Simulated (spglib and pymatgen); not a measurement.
Given:

```
CELL_PARAMETERS angstrom
      3.08361     0.00000     0.00000
     -1.54181     2.67048     0.00000
      0.00000     0.00000     6.70562
ATOMIC_POSITIONS crystal
  Hf 0.00000 0.00000 0.00000
  Ti 0.00000 0.00000 0.50000
  B  0.33333 0.66667 0.73775
  B  0.66667 0.33333 0.26225
  B  0.66667 0.33333 0.73775
  B  0.33333 0.66667 0.26225
```

Problem. Determine the space group and list the independent atoms.

Solution. Hexagonal, point group 6/mmm, Pearson symbol hP6; the primitive cell holds 6 atoms. Sites, in one of the equivalent choices of origin:

Space group P6/mmm (No. 191); a = b = 3.0836 Å, c = 6.7056 Å, α = β = 90.00°, γ = 120.00°

```
atom  site  symmetry       x       y       z
----  ----  --------  ------  ------  ------
Hf      1a     6/mmm  0.0000  0.0000  0.0000
Ti      1b     6/mmm  0.0000  0.0000  0.5000
B       4h       3m.  0.3333  0.6667  0.2622
```

Coordinates from mp-1224263 of the Materials Project (computed, not measured). (spglib and pymatgen; tolerance 0.01 Å.)
